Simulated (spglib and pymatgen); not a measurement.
Space group R3, hexagonal axes (No. 146); a = b = 7.335 Å, c = 19.947 Å, α = β = 90.00°, γ = 120.00°

```csv
atom,site,symmetry,x,y,z
Na,3a,3.,0.0000,0.0000,0.3147
Na,3a,3.,0.0000,0.0000,0.5088
Na,3a,3.,0.0000,0.0000,0.8084
Gd,3a,3.,0.0000,0.0000,0.0021
Br,9b,1,0.0287,0.3395,0.0775
Br,9b,1,0.6650,0.0299,0.2462
```

The cell is strained by -2 % along [111]; perpendicular directions and fractional coordinates are kept.

Which space group has the crystal after this change?

Triclinic, point group 1 (order 1, from 3), Pearson symbol aP10. Geometry alone; nothing is said of energy. Sites in one of the equivalent settings:

Space group P1 (No. 1); a = 7.317 Å, b = 7.330 Å, c = 7.740 Å, α = 62.13°, β = 62.51°, γ = 60.06°

| atom | site | symmetry | x | y | z |
|---|---|---|---|---|---|
| Na | 1a | 1 | 0.3147 | 0.3147 | 0.0558 |
| Na | 1a | 1 | 0.5088 | 0.5088 | 0.4736 |
| Na | 1a | 1 | 0.8084 | 0.8084 | 0.5749 |
| Gd | 1a | 1 | 0.0021 | 0.0021 | 0.9936 |
| Br | 1a | 1 | 0.3883 | 0.1062 | 0.7675 |
| Br | 1a | 1 | 0.7380 | 0.3883 | 0.7675 |
| Br | 1a | 1 | 0.1062 | 0.7380 | 0.7675 |
| Br | 1a | 1 | 0.9112 | 0.2164 | 0.2614 |
| Br | 1a | 1 | 0.6111 | 0.9112 | 0.2614 |
| Br | 1a | 1 | 0.2164 | 0.6111 | 0.2614 |

Coordinates from mp-1173681 of the Materials Project (computed, not measured). (spglib and pymatgen; tolerance 0.01 Å.)
